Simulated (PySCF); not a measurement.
Gas-phase reaction: SiHCl + SiCl4 → SiHCl2 + SiCl3

Computed with PySCF (xtb for GFN2) and rigid-rotor harmonic-oscillator thermochemistry at 1 bar. † marks an energy on the PBE0/def2-TZVP geometry and frequencies; other levels use their own. MP2 and CCSD(T) freeze the core. Open shells (unrestricted): SiHCl2 (multiplicity 2), SiCl3 (multiplicity 2); the rest are closed-shell singlets. GFN2 has no spin-polarisation term. B3LYP is the form with VWN-RPA correlation. SiHCl, SiHCl2: computed as isolated molecules; such fragments, hydroxides, amides, oligomers or adducts are transient or little studied in the gas. MP2 isn't extrapolated to the basis-set limit. CCSD(T) isn't extrapolated to the basis-set limit.

| level | ΔH°(298 K), kJ |
|---|---|
| B3LYP/def2-TZVP† | 107 |
| CCSD(T)/def2-SVP† | ___ |
| CCSD(T)/def2-TZVPP† | ___ |
| GFN2-xTB | 128 |
| MP2/def2-SVP† | 124 |
| PBE/def2-SVP | ___ |
| PBE/def2-TZVP† | ___ |
| PBE0/def2-QZVP† | 95 |
| ωB97M-V/def2-TZVP† | 144 |

Task: Some entries are withheld; supply them.

Result: 
- CCSD(T)/def2-SVP†, ΔH°(298 K), kJ: 136
- CCSD(T)/def2-TZVPP†, ΔH°(298 K), kJ: 132
- PBE/def2-SVP, ΔH°(298 K), kJ: 100
- PBE/def2-TZVP†, ΔH°(298 K), kJ: 95
